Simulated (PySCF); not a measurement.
Ligand exchange on a metal centre used in film growth or etching (Mo F-CH3). All species are isolated molecules in the gas phase. One relaxed conformer stands for each flexible species; it need not be the lowest.

Level of theory: TPSSh-D3(BJ)/def2-TZVP // BP86-D3(BJ)/def2-SVP in PySCF 2.14.0. 

| species | mean distance from the central atom to its bonded neighbours (Å) | charge on the central atom (Mulliken) (e) | HOMO (eV) | HOMO–LUMO gap (eV) |
|---|---|---|---|---|
| 0 of 6 F replaced by CH3 ([Mo(F)6]) | 1.843 | 2.04 | -11.66 | 5.42 |
| 2 of 6 F replaced by CH3 ([Mo(F)4(CH3)2]) | 1.963 | 1.47 | ___ | 3.34 |
| 3 of 6 F replaced by CH3 ([Mo(F)3(CH3)3]) | 2.015 | 1.33 | -7.82 | 3.86 |
| 4 of 6 F replaced by CH3 | ___ | 1.11 | -7.35 | 3.92 |
| 5 of 6 F replaced by CH3 ([Mo(F)(CH3)5]) | 2.112 | 0.96 | ___ | 3.77 |
| 6 of 6 F replaced by CH3 | 2.159 | ___ | ___ | ___ |

### Question
Complete the blanks.

### Answer

- 2 of 6 F replaced by CH3 ([Mo(F)4(CH3)2]), HOMO (eV): -8.09
- 4 of 6 F replaced by CH3, mean distance from the central atom to its bonded neighbours (Å): 2.065
- 5 of 6 F replaced by CH3 ([Mo(F)(CH3)5]), HOMO (eV): -6.79
- 6 of 6 F replaced by CH3, charge on the central atom (Mulliken) (e): 0.82
- 6 of 6 F replaced by CH3, HOMO (eV): -6.36
- 6 of 6 F replaced by CH3, HOMO–LUMO gap (eV): 3.76
